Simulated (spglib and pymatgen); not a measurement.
```cif
data_Al8As24Ba24
_chemical_formula_sum 'Ba24 Al8 As24'
_space_group_name_H-M_alt 'Cmce'
_space_group_IT_number 64
_space_group_name_Hall '-C 2ac 2'
_cell_length_a 20.03336
_cell_length_b 6.93331
_cell_length_c 13.41283
_cell_angle_alpha 90.000
_cell_angle_beta 90.000
_cell_angle_gamma 90.000
loop_
_space_group_symop_operation_xyz
  'x, y, z'
  '-x, -y, -z'
  '-x+1/2, -y, z+1/2'
  'x+1/2, y, -z+1/2'
  'x, -y, -z'
  '-x, y, z'
  '-x+1/2, y, -z+1/2'
  'x+1/2, -y, z+1/2'
  'x+1/2, y+1/2, z'
  '-x+1/2, -y+1/2, -z'
  '-x, -y+1/2, z+1/2'
  'x, y+1/2, -z+1/2'
  'x+1/2, -y+1/2, -z'
  '-x+1/2, y+1/2, z'
  '-x, y+1/2, -z+1/2'
  'x, -y+1/2, z+1/2'
loop_
_atom_site_label
_atom_site_type_symbol
_atom_site_symmetry_multiplicity
_atom_site_Wyckoff_symbol
_atom_site_fract_x
_atom_site_fract_y
_atom_site_fract_z
_atom_site_occupancy
Ba1 Ba 8 f 0.00000 0.16830 0.34679 1
Ba2 Ba 16 g 0.17593 0.31241 0.13005 1
Al1 Al 8 d 0.08264 0.00000 0.00000 1
As1 As 8 f 0.00000 0.20137 0.09528 1
As2 As 16 g 0.34394 0.30947 0.11721 1
```

Problem. Compute the powder pattern for neutron radiation (λ = 1.5401 Å).

Solution. Simulated powder pattern, neutron, λ = 1.5401 Å (kinematic, ideal powder, no thermal factors, coherent scattering alone; the 30 strongest lines at most, above 1 %, up to 2θ = 90°):

```tsv
2θ (°)	d (Å)	I/Imax (%)	hkl
15.03	5.887	17	(111)
25.67	3.467	43	(020)
26.55	3.353	69	(004)
26.67	3.339	77	(600)
28.01	3.182	39	(221)
32.07	2.788	32	(421)
32.51	2.751	27	(314)
33.88	2.643	23	(223)
37.27	2.410	62	(024)
37.35	2.405	68	(620)
37.37	2.404	23	(423)
37.99	2.366	100	(604)
46.41	1.954	40	(624)
54.07	1.694	22	(241)
54.68	1.677	17	(008)
54.94	1.669	24	(12 0 0)
56.54	1.626	22	(441)
57.72	1.595	20	(243)
58.21	1.583	27	(318)
60.09	1.538	23	(443)+(916)
62.03	1.494	19	(12 0 4)
68.10	1.375	25	(628)
68.26	1.372	32	(12 2 4)
71.70	1.315	18	(918)
75.50	1.258	17	(10 4 3)
83.47	1.157	22	(13 3 5)
84.31	1.147	19	(739)
84.41	1.146	18	(11 3 7)
84.55	1.145	17	(17 1 2)
85.78	1.131	17	(755)+(262)
```

Coordinates from mp-1192376 of the Materials Project (computed, not measured). By spglib and pymatgen, symprec 0.01 Å.
